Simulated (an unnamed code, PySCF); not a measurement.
CH6O2Si2, SMILES O=C(O)[SiH2][SiH3]. Atoms are numbered in the order given.

```xyz
11

O      2.4115    -0.8067     0.1186
C      1.4075    -0.1642    -0.0462
O      1.3687     1.1761     0.1382
Si    -0.3086    -0.8575    -0.6026
Si    -1.9474     0.5542     0.2702
H      2.2639     1.4549     0.4016
H     -0.3124    -0.8558    -2.0937
H     -0.4057    -2.2568    -0.1062
H     -1.7505     0.6752     1.7438
H     -1.8276     1.8983    -0.3616
H     -3.3109     0.0065     0.0063
```
Charge 0, spin multiplicity 1.

Geometry: ωB97X-D3(BJ)/def2-SVP. The values are those of a single conformer.

Two levels are set side by side: PBE-D3(BJ)/def2-SVP (unnamed code) and ωB97X-D3(BJ)/def2-SVP (PySCF). Each level has its own optimised geometry; the coordinates shown are those of the second. Frequencies come from the Hessian of PySCF at each geometry. Differences are taken from unrounded values.

| quantity | ωB97X-D3(BJ) |
|---|---|
| mean bond length (Å) | 1.525 |
| bond O1–C2 (Å) | 1.203 |
| bond C2–O3 (Å) | 1.353 |
| bond C2–Si4 (Å) | 1.933 |
| bond Si4–Si5 (Å) | 2.332 |
| bond O3–H6 (Å) | 0.974 |
| bond Si4–H7 (Å) | 1.491 |
| bond Si4–H8 (Å) | 1.488 |
| bond Si5–H9 (Å) | 1.492 |
| bond Si5–H10 (Å) | 1.490 |
| bond Si5–H11 (Å) | 1.493 |
| highest harmonic wavenumber (cm⁻¹) | 3759 |
| mean harmonic wavenumber (cm⁻¹) | 1090 |
| zero-point energy (kcal/mol) | 42.08 |

Task: What does PBE-D3(BJ) give, and how far is it from ωB97X-D3(BJ)? (The exact figures need the calculation; the answer reports its results.)

Result: 
```json
[
 {"quantity": "mean bond length (Å)", "PBE-D3(BJ)": "1.538", "PBE-D3(BJ) minus ωB97X-D3(BJ)": "0.013"},
 {"quantity": "bond O1–C2 (Å)", "PBE-D3(BJ)": "1.214", "PBE-D3(BJ) minus ωB97X-D3(BJ)": "0.011"},
 {"quantity": "bond C2–O3 (Å)", "PBE-D3(BJ)": "1.361", "PBE-D3(BJ) minus ωB97X-D3(BJ)": "0.008"},
 {"quantity": "bond C2–Si4 (Å)", "PBE-D3(BJ)": "1.948", "PBE-D3(BJ) minus ωB97X-D3(BJ)": "0.015"},
 {"quantity": "bond Si4–Si5 (Å)", "PBE-D3(BJ)": "2.350", "PBE-D3(BJ) minus ωB97X-D3(BJ)": "0.018"},
 {"quantity": "bond O3–H6 (Å)", "PBE-D3(BJ)": "0.987", "PBE-D3(BJ) minus ωB97X-D3(BJ)": "0.013"},
 {"quantity": "bond Si4–H7 (Å)", "PBE-D3(BJ)": "1.504", "PBE-D3(BJ) minus ωB97X-D3(BJ)": "0.012"},
 {"quantity": "bond Si4–H8 (Å)", "PBE-D3(BJ)": "1.504", "PBE-D3(BJ) minus ωB97X-D3(BJ)": "0.016"},
 {"quantity": "bond Si5–H9 (Å)", "PBE-D3(BJ)": "1.504", "PBE-D3(BJ) minus ωB97X-D3(BJ)": "0.012"},
 {"quantity": "bond Si5–H10 (Å)", "PBE-D3(BJ)": "1.504", "PBE-D3(BJ) minus ωB97X-D3(BJ)": "0.014"},
 {"quantity": "bond Si5–H11 (Å)", "PBE-D3(BJ)": "1.506", "PBE-D3(BJ) minus ωB97X-D3(BJ)": "0.013"},
 {"quantity": "highest harmonic wavenumber (cm⁻¹)", "PBE-D3(BJ)": "3540", "PBE-D3(BJ) minus ωB97X-D3(BJ)": "-219"},
 {"quantity": "mean harmonic wavenumber (cm⁻¹)", "PBE-D3(BJ)": "1035", "PBE-D3(BJ) minus ωB97X-D3(BJ)": "-55"},
 {"quantity": "zero-point energy (kcal/mol)", "PBE-D3(BJ)": "39.94", "PBE-D3(BJ) minus ωB97X-D3(BJ)": "-2.14"}
]
```

GGA bonds tend to be longer and softer than those of functionals with exact exchange. Differences between two approximate levels are no errors against the true value.
